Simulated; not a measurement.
**Relaxing random alloy of the zinc-blende GaP-InP line, x = 0.75 (64 atoms)**

How does random alloy of the zinc-blende GaP-InP line, x = 0.75 (64 atoms) relax, and what do bonds, charges and levels look like afterwards?

Calculated with an electronic-structure code; Kohn-Sham DFT, PBE, PAW (set soft_2), plane waves.

### 1. Starting point

The cell holds 64 atoms: 8 Ga, 32 P and 24 In. Cell: a = 11.695 Å, b = 11.695 Å, c = 11.695 Å, α = 90.0°, β = 90.0°, γ = 90.0°. It derives from GaP (zinc-blende GaP-InP) and InP, repeated 2×2×2. Zinc-blende GaP-InP: 64 atoms, 24 of 32 Ga sites given to In at random, cell and internal coordinates interpolated linearly between the end members (Vegard's rule); not relaxed, displaced by a Gaussian of 0.02 Å. Lattice constants are starting values near those of PBE.

Before any run, some limits are plain. The host structure and its lattice constant were typed by rule, without a check against the phase diagram. Only the Γ point is sampled in the main run, in a cell whose shortest periodic width is 12 Å.

### 2. Single point at the start

A single point comes first, to see the forces before anything moves.

File input.yaml:

```yaml
crystal:
  lattice:
    - [11.695, 0.0, 0.0]
    - [0.0, 11.695, 0.0]
    - [0.0, 0.0, 11.695]
  atoms:
    - { symbol: Ga, position: [0.00278, 0.99895, 0.9991] }
    - { symbol: P, position: [0.12317, 0.12648, 0.12106] }
    - { symbol: In, position: [0.00298, 0.2487, 0.25055] }
    - { symbol: P, position: [0.12457, 0.3775, 0.37148] }
    - { symbol: In, position: [0.24945, 0.99934, 0.25194] }
    - { symbol: P, position: [0.37312, 0.12471, 0.3735] }
    - { symbol: Ga, position: [0.25007, 0.251, 0.99812] }
    - { symbol: P, position: [0.37696, 0.37654, 0.12586] }
    - { symbol: Ga, position: [0.00154, 0.99883, 0.49979] }
    - { symbol: P, position: [0.1234, 0.12454, 0.62591] }
    - { symbol: In, position: [0.99882, 0.24932, 0.74882] }
    - { symbol: P, position: [0.12355, 0.37385, 0.87498] }
    - { symbol: Ga, position: [0.24809, 0.0004, 0.75284] }
    - { symbol: P, position: [0.37627, 0.12467, 0.87348] }
    - { symbol: In, position: [0.24872, 0.25289, 0.50009] }
    - { symbol: P, position: [0.37391, 0.37533, 0.62859] }
    - { symbol: In, position: [0.00021, 0.50106, 0.00051] }
    - { symbol: P, position: [0.1244, 0.62305, 0.1244] }
    - { symbol: Ga, position: [0.99964, 0.751, 0.25143] }
    - { symbol: P, position: [0.12659, 0.87549, 0.37651] }
    - { symbol: In, position: [0.24871, 0.50214, 0.25088] }
    - { symbol: P, position: [0.37449, 0.62584, 0.37487] }
    - { symbol: In, position: [0.25194, 0.7526, 0.00374] }
    - { symbol: P, position: [0.37261, 0.87253, 0.12414] }
    - { symbol: In, position: [0.00027, 0.5015, 0.50054] }
    - { symbol: P, position: [0.12154, 0.62448, 0.62642] }
    - { symbol: In, position: [0.00039, 0.7513, 0.74962] }
    - { symbol: P, position: [0.12466, 0.87532, 0.8757] }
    - { symbol: Ga, position: [0.25034, 0.5002, 0.74885] }
    - { symbol: P, position: [0.37565, 0.62521, 0.87693] }
    - { symbol: In, position: [0.25205, 0.75032, 0.49936] }
    - { symbol: P, position: [0.37391, 0.87572, 0.62513] }
    - { symbol: In, position: [0.49941, 7.0e-05, 0.99894] }
    - { symbol: P, position: [0.62619, 0.12424, 0.12709] }
    - { symbol: In, position: [0.50069, 0.25102, 0.24813] }
    - { symbol: P, position: [0.62529, 0.37627, 0.37337] }
    - { symbol: In, position: [0.74954, 6.0e-05, 0.24765] }
    - { symbol: P, position: [0.87554, 0.12645, 0.37353] }
    - { symbol: In, position: [0.7506, 0.24776, 0.99993] }
    - { symbol: P, position: [0.87224, 0.37692, 0.1257] }
    - { symbol: In, position: [0.49996, 0.99867, 0.50218] }
    - { symbol: P, position: [0.62836, 0.12182, 0.62711] }
    - { symbol: In, position: [0.50278, 0.25058, 0.74795] }
    - { symbol: P, position: [0.62648, 0.37469, 0.87397] }
    - { symbol: In, position: [0.7479, 0.00094, 0.75136] }
    - { symbol: P, position: [0.87393, 0.12589, 0.87304] }
    - { symbol: In, position: [0.75137, 0.25008, 0.49968] }
    - { symbol: P, position: [0.87483, 0.37649, 0.62628] }
    - { symbol: Ga, position: [0.50091, 0.50024, 0.00013] }
    - { symbol: P, position: [0.62606, 0.6254, 0.12617] }
    - { symbol: Ga, position: [0.49947, 0.74584, 0.25178] }
    - { symbol: P, position: [0.62874, 0.87575, 0.37483] }
    - { symbol: In, position: [0.74977, 0.4998, 0.25003] }
    - { symbol: P, position: [0.87308, 0.62412, 0.37329] }
    - { symbol: In, position: [0.75043, 0.74949, 0.00085] }
    - { symbol: P, position: [0.8747, 0.87669, 0.12537] }
    - { symbol: In, position: [0.50375, 0.49676, 0.49889] }
    - { symbol: P, position: [0.62654, 0.62932, 0.62457] }
    - { symbol: In, position: [0.50007, 0.74961, 0.75228] }
    - { symbol: P, position: [0.62451, 0.87616, 0.87445] }
    - { symbol: In, position: [0.74782, 0.50054, 0.75086] }
    - { symbol: P, position: [0.87721, 0.62481, 0.87394] }
    - { symbol: In, position: [0.75096, 0.75041, 0.50048] }
    - { symbol: P, position: [0.87487, 0.87698, 0.62563] }
kpoints:
  mp_grid: { grid: [1, 1, 1] }
hamiltonian:
  xc: pbe
scf:
  occupations: { method: fermi_dirac, width: 0.025 }
output:
  forces: true
```

Started as:

```
dft run input.yaml --threads 4 --pin off --max-ram 8192MiB --backend cpu --events-out ev --progress --plain --runs-dir out
```

Numbers of over 12 decimals in the logs are rounded to 6 here.

Log:

```text
Engine: dft, aarch64-unknown-linux-gnu
Pseudopotentials: kind: paw
Pseudopotential: Ga, paw, valence charge 13, recommended cutoff 420 eV (normal), Ga.paw
Pseudopotential: P, paw, valence charge 5, recommended cutoff 420 eV (normal), P.paw
Pseudopotential: In, paw, valence charge 13, recommended cutoff 420 eV (normal), In.paw
[... 5 lines on functional and potentials left out ...]
Crystal: 64 atoms, lattice volume = 1599.561 Å³
Basis set: ecut = 420 eV, 31343 PW (Γ), exchange–correlation on 160×160×160 points (8 copies of the dense FFT grid, shifted against one another)
Bands: 352, of which v1, the nominal top of the filled ones, is band 288 counted from 1 (287 counted from 0)
Symmetry: 1 space group operations
Space group: P1 (ITA 1), of the structure as read, at distance tolerance 1.2e-4 Å
k-points: 1
[... 7 lines on functional and potentials left out ...]
Initial density: superposition of atomic densities (neutral atoms: chi_scale 0, normalization atom), corrected by the library's trained network
Initial wavefunctions: pseudopotential atomic-orbital guess
Functional: x = pbe(κ = 0.804, μ = 0.219515), c = pbe(β = 0.066725)
SCF iter   1: F=—  HF=-188805.210006 eV  |F-HF|=—  |Δ(HF+E_count)|=         —  Δρ=1.02e-3  dr2=1.88e-2  ethr=1.77e-3  ⟨swp⟩=8.0  Hψ=1588  notcnv=0  defer=24
preconditioner: auto → Resta (q_TF=auto, 2.301 Å⁻¹)  ε∞=3.8  [insulator: Δε(μ)=0.573 eV  Ē_g=13.340 eV  σ=0.025 eV  W_gap=1.00  n_scr=340 (ndim 8)  ℏωp=22.3 eV  f_vac=0.025  D(μ)=0.00/eV (n_scr^D=0)  ε∞_Penn≈3.8]
SCF iter   2: F=—  HF=-188805.177225 eV  |F-HF|=—  |Δ(HF+E_count)|=   3.28e-2  Δρ=4.56e-4  dr2=3.39e-3  ethr=3.27e-6  ⟨swp⟩=3.0  Hψ=763  notcnv=0  defer=59
SCF iter   3: F=—  HF=-188805.178358 eV  |F-HF|=—  |Δ(HF+E_count)|=   1.13e-3  Δρ=2.05e-4  dr2=4.99e-4  ethr=5.88e-7  ⟨swp⟩=2.0  Hψ=581  notcnv=0  defer=40
automatic band count: iteration 3 solves 333 bands in place of 352: the levels show a gap, and the empty bands left out lie too high to hold charge; the band table lists the bands solved (type scf.n_extra_bands for more)
SCF iter   4: F=—  HF=-188805.178357 eV  |F-HF|=—  |Δ(HF+E_count)|=   5.65e-7  Δρ=7.07e-5  dr2=1.09e-4  ethr=8.67e-8  ⟨swp⟩=2.0  Hψ=581  notcnv=0  defer=40
SCF iter   5: F=—  HF=-188805.178418 eV  |F-HF|=—  |Δ(HF+E_count)|=   6.06e-5  Δρ=2.34e-5  dr2=1.44e-5  ethr=1.89e-8  ⟨swp⟩=2.0  Hψ=581  notcnv=0  defer=40
SCF iter   6: F=—  HF=-188805.178018 eV  |F-HF|=—  |Δ(HF+E_count)|=   4.00e-4  Δρ=7.56e-6  dr2=1.84e-6  ethr=2.49e-9  ⟨swp⟩=2.0  Hψ=421  notcnv=0  defer=40
SCF iter   7: F=—  HF=-188805.178019 eV  |F-HF|=—  |Δ(HF+E_count)|=   1.34e-6  Δρ=2.53e-6  dr2=3.33e-7  ethr=3.19e-10  ⟨swp⟩=3.0  Hψ=605  notcnv=0  defer=40
SCF iter   8: F=-188805.178019 eV  HF=-188805.178019 eV  |F-HF|=2.99e-8  |Δ(HF+E_count)|=   1.44e-7  Δρ=1.01e-6  dr2=4.88e-8  ethr=1.74e-11  ⟨swp⟩=5.0  Hψ=1039  notcnv=0
SCF 1 converged in 8 iterations: F = -188805.178019 eV  dr2 = 4.88e-8
  greatest PAW one-centre occupation: 0.995 electrons in one spin orbital (limit 2), on the Ga atom at site 50 (counted from 0), in its partial waves of l = 2
SCF converged after 8 iterations
Free energy (F): -188805.178019 eV
Harris-Foulkes:  -188805.178019 eV  (|F-HF|=2.99e-8)
Internal energy: -188805.177999 eV  (E = F + TS)
E sigma→0 (E₀):  -188805.178009 eV
Entropy (-TS):   -0.000020 eV (-0.000 meV/atom)
Fermi energy:    6.850025 eV
--- Per-component energies (eV) ---
  E_band       = -1964.285191
  E_kinetic    = 8996.293610
  E_local      = -52191.632676  (includes V_loc(G=0)·N_el)
  E_nonlocal   = 13309.804385
  E_hartree    = 21782.701581
  E_xc         = -7666.262123
  E_vxc        = -4765.031573  (∫ρ·V_xc dr)
  E_paw        = -133889.185975  (= ΣΔE_a)
  E_vpaw       = -10879.127987  (= ΣTr[D̂ρ^β])
  E_aug_tail   = -0.000287  (compensation charges beyond the density's cutoff)
  E_ewald      = -39146.896513
  E_smearing   = -0.000020  (= −TS)
  E_closure    = 0.000000  (closes the sum)
  Σ components = -188805.178019   (vs F -188805.178019, Δ=0.00e0)
--- Forces (eV/Å), atoms counted from 1 ---
  atom   1  Ga    -0.24733421     0.15796863    -0.05558689
  atom   2  P      0.39794472    -0.26991618    -0.97386679
  atom   3  In    -0.37563933     0.23738551    -0.30666975
  atom   4  P      0.01953825    -0.11774857     0.46552534
  atom   5  In    -0.11217353     0.12542444    -0.50430072
  atom   6  P      0.31728562     0.22012287     0.29584369
  atom   7  Ga     0.05679895     0.00267220    -0.03895513
  atom   8  P     -0.24092750     0.06149686    -1.36530057
  atom   9  Ga    -0.16122027     0.10989279     0.06016908
  atom  10  P      0.21538130    -1.19583280    -0.19497760
  atom  11  In     0.05109372     0.04522162     0.07820733
  atom  12  P      1.35759556     0.11555370    -0.04923255
  atom  13  Ga     0.04327888     0.03595456    -0.15701517
  atom  14  P     -1.30241260     0.16026791     0.00864109
[...]
atom  63  In     0.23349968     0.13726390    -0.14196161
  atom  64  P      0.63702681     0.54968757    -0.65637496
  max |Σ_I F_I| component: 1.95e-5 eV/Å
```

Elapsed: 12 s, on 4 threads of Arm Neoverse V2, shared host; peak memory 1.9 GiB.

Read from the output:

```yaml
free_energy: -188805.1780 eV
free_energy_per_atom: -2950.0809 eV/atom
scf_cycles: 8
r_m_s_force_component: 0.4704 eV/Å
longest_force: 1.617 eV/Å
fermi_energy: 6.85 eV
```

The r.m.s. force component of 0.47 eV/Å sets the starting point.

Length of the force by element:

| element | coordination | atoms | mean length of the force (eV/Å) | spread | least | most |
| --- | --- | --- | --- | --- | --- | --- |
| Ga | all | 8 | 0.194 | 0.105 | 0.0452 | 0.342 |
| In | all | 24 | 0.334 | 0.170 | 0.0924 | 0.789 |
| P | all | 32 | 1.02 | 0.417 | 0.185 | 1.62 |

### 3. Cell and atoms relaxed

The cell is relaxed with the atoms, since the starting lattice needn't suit this functional.

input.yaml, as its differences from that of step 2:

```diff
@@ -15 +15,5 @@
   forces: true
+relax:
+  f_tol: 0.04
+  max_steps: 150
+  cell: {}
```

Log:

```text
[...]
Crystal: 64 atoms, lattice volume = 1599.561 Å³
Basis set: ecut = 420 eV, 31343 PW (Γ), exchange–correlation on 160×160×160 points (8 copies of the dense FFT grid, shifted against one another)
Bands: 352, of which v1, the nominal top of the filled ones, is band 288 counted from 1 (287 counted from 0)
Symmetry: 1 space group operations
[...]
k-points: 1
[...]
SCF iter   1: F=—  HF=-188805.210006 eV  |F-HF|=—  |Δ(HF+E_count)|=         —  Δρ=1.02e-3  dr2=1.88e-2  ethr=1.77e-3  ⟨swp⟩=8.0  Hψ=1588  notcnv=0  defer=24
[...]
SCF iter   8: F=-188805.178019 eV  HF=-188805.178019 eV  |F-HF|=3.14e-8  |Δ(HF+E_count)|=   1.42e-7  Δρ=1.02e-6  dr2=5.04e-8  ethr=1.74e-11  ⟨swp⟩=5.0  Hψ=1031  notcnv=0
SCF 1 converged in 8 iterations: F = -188805.178019 eV  dr2 = 5.04e-8
[...]
relax step   1: F+E_penalty+E_count = -188805.17801932 eV  Δ(F+E_penalty+E_count) = +0.000e0 eV  max|allowed force component| = 1.489e0 eV/Å  Δτ_max = 0.0000 Å  P = +0.793 GPa  Ω = 1599.561 Å³  (8 SCF iters, dr2 threshold 1.00e-7 eV, accepted)
[...]
relax step   2: F+E_penalty+E_count = -188807.72115304 eV  Δ(F+E_penalty+E_count) = -2.543e0 eV  max|allowed force component| = 1.689e-1 eV/Å  Δτ_max = 0.1960 Å  P = -0.718 GPa  Ω = 1618.001 Å³  energy of the carried Pulay correction = -4.028e-3 eV  (7 SCF iters, dr2 threshold 6.40e-6 eV, accepted)
[...]
relax step   3: F+E_penalty+E_count = -188807.80020529 eV  Δ(F+E_penalty+E_count) = -7.905e-2 eV  max|allowed force component| = 6.109e-2 eV/Å  Δτ_max = 0.0387 Å  P = +0.081 GPa  Ω = 1597.449 Å³  energy of the carried Pulay correction = +4.643e-4 eV  (6 SCF iters, dr2 threshold 1.78e-6 eV, accepted)
[...]
relax step   4: F+E_penalty+E_count = -188807.80330733 eV  Δ(F+E_penalty+E_count) = -3.102e-3 eV  max|allowed force component| = 7.062e-3 eV/Å  Δτ_max = 0.0071 Å  P = -0.000 GPa  Ω = 1599.437 Å³  energy of the carried Pulay correction = +2.721e-5 eV  (6 SCF iters, dr2 threshold 2.33e-7 eV, accepted)
[...]
relax step   5: F+E_penalty+E_count = -188807.80369413 eV  Δ(F+E_penalty+E_count) = -3.868e-4 eV  max|allowed force component| = 7.052e-3 eV/Å  Δτ_max = 0.0000 Å  P = -0.001 GPa  Ω = 1599.437 Å³  stress off target by 1.11e-2 GPa  SCF on the basis re-selected at this cell (its energy is not comparable with the rows above)  (5 SCF iters)
basis re-selected at this cell: Δ(F+E_penalty+E_count) = -3.868e-4 eV, ΔP = -0.001 GPa vs the last step (what re-selecting the basis moved, of the pressure what is left beyond the Pulay correction that the steps carried, after the strain that the cell walked since its last selection, [...]
SCF converged after 5 iterations
Free energy (F): -188807.803694 eV
[...]
Internal energy: -188807.803681 eV  (E = F + TS)
E sigma→0 (E₀):  -188807.803687 eV
Entropy (-TS):   -0.000013 eV (-0.000 meV/atom)
Fermi energy:    6.844480 eV
[...]
--- Forces (eV/Å), atoms counted from 1 ---
  atom   1  Ga     0.00309603    -0.00392196    -0.00362920
  atom   2  P     -0.00079870     0.00195547     0.00314523
  atom   3  In     0.00097020    -0.00019287     0.00281083
  atom   4  P     -0.00322548     0.00120017    -0.00000291
  atom   5  In     0.00028050    -0.00347249     0.00137477
  atom   6  P      0.00211326     0.00155316    -0.00130491
  atom   7  Ga    -0.00221132     0.00181084    -0.00604847
  atom   8  P      0.00032348    -0.00127333     0.00347698
  atom   9  Ga     0.00538406    -0.00224501    -0.00139239
  atom  10  P     -0.00048223     0.00235249     0.00018706
  atom  11  In     0.00618840     0.00126902     0.00100860
  atom  12  P      0.00063505     0.00050779     0.00159359
  atom  13  Ga    -0.00063811    -0.00314326     0.00039072
  atom  14  P      0.00031441     0.00024285     0.00412501
[...]
atom  63  In    -0.00266145    -0.00140493     0.00124889
  atom  64  P     -0.00123259    -0.00007895    -0.00104965
  max |Σ_I F_I| component: 1.81e-6 eV/Å
--- Stress (GPa, compression-positive) ---
        0.002602      -0.003290      -0.007981
       -0.003290      -0.002827       0.005863
       -0.007981       0.005863      -0.002779
  P = ⅓ Tr σ = -0.0010 GPa (-0.010 kbar)
--- Relaxed structure (4 steps of the walk, 4 accepted, 1 SCFs on fresh bases) ---
  F+E_penalty+E_count = -188807.80369413 eV   max|allowed force component| = 7.052e-3 eV/Å   (the final SCF, on the basis selected at the relaxed cell)
  cell:  # Å, volume = 1599.4367 Å³
    - [11.704512, -0.000950451, -0.000102161]
    - [-0.000950451, 11.692482, -0.00221168]
    - [-0.000102161, -0.00221168, 11.687108]
  atoms:
    - { symbol: Ga, position: [0.00629816, 1.001363, 0.999613] }
    - { symbol: P, position: [0.128248, 0.126520, 0.110383] }
    - { symbol: In, position: [0.00301141, 0.245621, 0.247887] }
    - { symbol: P, position: [0.127433, 0.374722, 0.373551] }
[...]
- { symbol: P, position: [0.882389, 0.880203, 0.617492] }
```

The job ended after 63 s (4 threads; peak memory 1.9 GiB).

Relaxation path:

| step | energy less that of the first step (eV) | largest force component (eV/Å) | pressure (GPa) | volume (Å³) |
| --- | --- | --- | --- | --- |
| 1 | 0.0000 | 1.4885 | 0.79 | 1599.56 |
| 2 | -2.5431 | 0.1689 | -0.72 | 1618.00 |
| 3 | -2.6222 | 0.0611 | 0.08 | 1597.45 |
| 4 | -2.6253 | 0.0071 | 0.00 | 1599.44 |
| 5* | -2.6257 | 0.0071 | 0.00 | 1599.44 |

Relaxation steps marked * repeat the geometry before them on a plane-wave basis chosen anew for their cell, so energy and pressure can jump there.

| cell as run | before | after | change |
| --- | --- | --- | --- |
| a (Å) | 11.695 | 11.705 | +0.1 % |
| b (Å) | 11.695 | 11.692 | -0.0 % |
| c (Å) | 11.695 | 11.687 | -0.1 % |
| α (°) | 90.00 | 90.02 | +0.0 % |
| volume (Å³/atom) | 24.99 | 24.99 | -0.0 % |

The atoms that moved most (Å, as changes of fractional coordinates times the final cell):

| atom | dx | dy | dz | length |
| --- | --- | --- | --- | --- |
| P50 | -0.197 | -0.010 | -0.041 | 0.202 |
| P26 | 0.153 | -0.075 | 0.099 | 0.198 |
| P8 | -0.059 | -0.033 | -0.183 | 0.195 |
| P56 | 0.191 | -0.004 | -0.030 | 0.193 |
| P52 | -0.134 | -0.092 | -0.102 | 0.192 |
| P14 | -0.185 | -0.010 | 0.011 | 0.185 |
| P46 | 0.106 | -0.081 | 0.122 | 0.181 |
| P18 | -0.070 | 0.137 | 0.090 | 0.179 |

The relaxation changed the energy by -41.0 meV/atom, and atoms moved by 0.11 Å r.m.s., 0.20 Å at most.

### 4. Structure statistics after relaxation

Bonds before and after, by the cutoffs listed below:

| pair | bonds before | bonds after | mean before (Å) | mean after (Å) | spread before (Å) | spread after (Å) |
| --- | --- | --- | --- | --- | --- | --- |
| P-In | 96 | 96 | 2.531 | 2.573 | 0.027 | 0.014 |
| P-Ga | 32 | 32 | 2.535 | 2.417 | 0.026 | 0.015 |

Density 4.47 g/cm³, 24.99 Å³ an atom.

g(r), total and by pair (bins of 0.2 Å):

| r (Å) | total | P-P | P-In | P-Ga | In-In | In-Ga | Ga-Ga |
| --- | --- | --- | --- | --- | --- | --- | --- |
| 2.30 | 0.22 | 0.00 | 0.00 | 1.76 | 0.00 | 0.00 | 0.00 |
| 2.50 | 5.88 | 0.00 | 11.75 | 11.80 | 0.00 | 0.00 | 0.00 |
| 2.70 | 0.09 | 0.00 | 0.24 | 0.00 | 0.00 | 0.00 | 0.00 |
| 2.90 | 0.00 | 0.00 | 0.00 | 0.00 | 0.00 | 0.00 | 0.00 |
| 3.10 | 0.00 | 0.00 | 0.00 | 0.00 | 0.00 | 0.00 | 0.00 |
| 3.30 | 0.00 | 0.00 | 0.00 | 0.00 | 0.00 | 0.00 | 0.00 |
| 3.50 | 0.00 | 0.00 | 0.00 | 0.00 | 0.00 | 0.00 | 0.00 |
| 3.70 | 0.00 | 0.00 | 0.00 | 0.00 | 0.00 | 0.00 | 0.00 |
| 3.90 | 0.83 | 3.15 | 0.00 | 0.00 | 0.00 | 0.42 | 0.00 |
| 4.10 | 4.47 | 5.92 | 0.00 | 0.00 | 10.59 | 14.10 | 12.07 |
| 4.30 | 1.67 | 4.88 | 0.00 | 0.00 | 2.96 | 0.37 | 0.00 |
| 4.50 | 0.02 | 0.06 | 0.00 | 0.00 | 0.00 | 0.00 | 0.00 |
| 4.70 | 1.65 | 0.00 | 3.51 | 2.68 | 0.00 | 0.00 | 0.00 |
| 4.90 | 3.04 | 0.00 | 5.92 | 6.56 | 0.00 | 0.00 | 0.00 |
| 5.10 | 0.39 | 0.00 | 0.75 | 0.89 | 0.00 | 0.00 | 0.00 |
| 5.30 | 0.00 | 0.00 | 0.00 | 0.00 | 0.00 | 0.00 | 0.00 |
| 5.50 | 0.01 | 0.04 | 0.00 | 0.00 | 0.00 | 0.00 | 0.00 |
| 5.70 | 0.52 | 0.94 | 0.00 | 0.00 | 1.14 | 1.21 | 0.59 |
| 5.90 | 1.16 | 2.30 | 0.00 | 0.00 | 2.30 | 2.29 | 2.90 |
| 6.10 | 0.26 | 0.20 | 0.26 | 0.79 | 0.06 | 0.00 | 0.00 |
| 6.30 | 1.43 | 0.00 | 2.79 | 3.10 | 0.00 | 0.00 | 0.00 |
| 6.50 | 1.31 | 0.00 | 2.82 | 2.04 | 0.00 | 0.00 | 0.00 |
| 6.70 | 0.00 | 0.00 | 0.00 | 0.00 | 0.00 | 0.00 | 0.00 |
| 6.90 | 0.21 | 0.85 | 0.00 | 0.00 | 0.00 | 0.00 | 0.00 |
| 7.10 | 2.94 | 5.08 | 0.00 | 0.00 | 6.69 | 6.59 | 7.04 |
| 7.30 | 1.50 | 3.18 | 0.12 | 0.00 | 2.70 | 2.46 | 3.04 |
| 7.50 | 1.55 | 0.20 | 2.89 | 3.29 | 0.00 | 0.00 | 0.00 |
| 7.70 | 1.18 | 0.00 | 2.44 | 2.15 | 0.00 | 0.00 | 0.00 |

Bonds by pair of elements; cutoffs follow the first minimum of g(r), held within bounds set by covalent radii, and pairs that aren't listed don't count as bonded:

| pair A-B | cutoff (Å) | bonds | mean length (Å) | spread (Å) | shortest (Å) | B about A | A about B |
| --- | --- | --- | --- | --- | --- | --- | --- |
| P-In | 2.98 | 96 | 2.57 | 0.014 | 2.54 | 3 | 4 |
| P-Ga | 2.88 | 32 | 2.42 | 0.015 | 2.39 | 1 | 4 |

How many atoms have how many bonded neighbours:

| element | mean | 4 |
| --- | --- | --- |
| Ga | 4 | 8 |
| In | 4 | 24 |
| P | 4 | 32 |

Bond angles (no mean is given where the spread exceeds 20°):

| angle | count | mean (°) | spread (°) |
| --- | --- | --- | --- |
| P-In-P | 144 | 110 | 2.1 |
| In-P-In | 106 | 108 | 2.2 |
| Ga-P-In | 76 | 111 | 2 |
| P-Ga-P | 48 | 110 | 1.8 |
| Ga-P-Ga | 10 | 114 | 0.9 |

Rings of the network by King's shortest-path rule, up to 12 atoms, one path for each pair of neighbours; H, halogens, alkali and alkaline-earth atoms are left out, and the last column divides by all other atoms, bonded or not:

| ring size (atoms) | rings | per network atom |
| --- | --- | --- |
| 6 | 128 | 2 |

For some of the pairs, g(r) has its first main peak near 4.19 Å (P-P), 2.57 Å (P-In), 2.42 Å (P-Ga), 4.16 Å (In-In), 4.11 Å (In-Ga) and 4.06 Å (Ga-Ga). By these cutoffs all Ga atoms have 4, all In atoms have 4 and all P atoms have 4 bonded neighbours. The P-In-P angle averages 110° with a spread of 2°. All rings counted have 6 atoms.

(Part 1 of 3 ends here.)

[Logs are printed without paths, hosts, clocks, repeated set-up lines and the standing remarks that a program may print on its own settings, such as how far it seeks lower states.]

[Hosts, paths, dates, database ids (printed as entryN), source tags and the programs' standing remarks are cut or masked in the printed files.]
